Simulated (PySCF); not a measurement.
Gas-phase reaction: SnF₄ + 2 Cl = SnCl₂ + 2 F₂

Computed with PySCF and rigid-rotor harmonic-oscillator thermochemistry at 1 bar. † marks an energy on the PBE0/def2-TZVP geometry and frequencies; other levels use their own. MP2 and CCSD(T) freeze the core. Open shells (unrestricted): Cl (multiplicity 2); the rest are closed-shell singlets. Spin-orbit splitting is ignored; it lowers the true energy and changes the entropy of Cl. Sn: scalar-relativistic def2 core potential, no spin-orbit coupling. MP2 isn't extrapolated to the basis-set limit. CCSD(T) isn't extrapolated to the basis-set limit.

```
level                ΔH°(298 K), kJ
-------------------  --------------
CCSD(T)/def2-TZVPP†             ___
MP2/def2-SVP†                   689
PBE/def2-SVP                    464
PBE/def2-TZVP†                  ___
PBE0/def2-TZVP                  ___
r2SCAN/def2-TZVP†               598
```

Problem. Some entries are withheld; supply them.

Solution. 
- CCSD(T)/def2-TZVPP†, ΔH°(298 K), kJ: 629
- PBE/def2-TZVP†, ΔH°(298 K), kJ: 519
- PBE0/def2-TZVP, ΔH°(298 K), kJ: 586
